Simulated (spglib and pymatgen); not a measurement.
This cell was written in a non-standard basis with a shifted origin.

```xyz
24
Lattice="5.8258 0.0000 5.6776 0.4786 5.2083 5.6776 -5.3472 -5.2083 0.0000" Properties=species:S:1:pos:R:3 pbc="T T T"
Er     0.0448    -0.1385     1.4990
Er     2.9577     0.3405     4.3378
O      0.5913    -0.8642     3.6140
O      5.8028     4.3441    10.7393
O      2.1763     3.5903     6.8450
O      5.0499     1.5721     8.4102
O      2.1370    -1.3701     5.5714
O      2.3421     1.9557     8.9207
O      1.6178    -1.7537     8.2715
O     -1.2952     1.9557     5.4326
O      1.3442    -3.6362     5.9431
O     -2.9360    -4.1421     2.2228
O      4.2571     3.8381     8.7819
O     -1.6081    -1.6180     1.8307
O     -0.5709    -1.7537     6.0818
O      3.5043     1.0662     6.4529
O      1.3049     1.8199     4.6695
O     -0.7366    -3.3884     4.0061
Tl    -2.3895    -0.3505     4.3378
Tl     0.5235     0.5524     7.1767
W     -0.1838     2.7243     4.2260
W      3.6650     2.6860     7.2884
W      0.7521    -2.4840     4.4496
W     -3.0967    -2.5223     1.3872
```

Task: What is the symmetry of this crystal? Give space group, standard cell and sites.

Result: Monoclinic, point group 2/m, Pearson symbol mS48; the primitive cell holds 24 atoms. Sites, in one of the equivalent choices of origin:

Space group C2/c (No. 15); a = 10.694 Å, b = 10.417 Å, c = 7.479 Å, α = γ = 90.00°, β = 130.61°

```
atom  site  symmetry       x       y       z
----  ----  --------  ------  ------  ------
Er      4e         2  0.0000  0.2270  0.2500
Tl      4e         2  0.0000  0.2067  0.7500
W       8f         1  0.1973  0.4982  0.2303
O       8f         1  0.3099  0.0719  0.0572
O       8f         1  0.2793  0.3427  0.3775
O       8f         1  0.0222  0.3912  0.4673
O       8f         1  0.1280  0.0850  0.1916
```

Coordinates from mp-1213014 of the Materials Project (computed, not measured). Analysis: spglib and pymatgen, 0.01 Å.
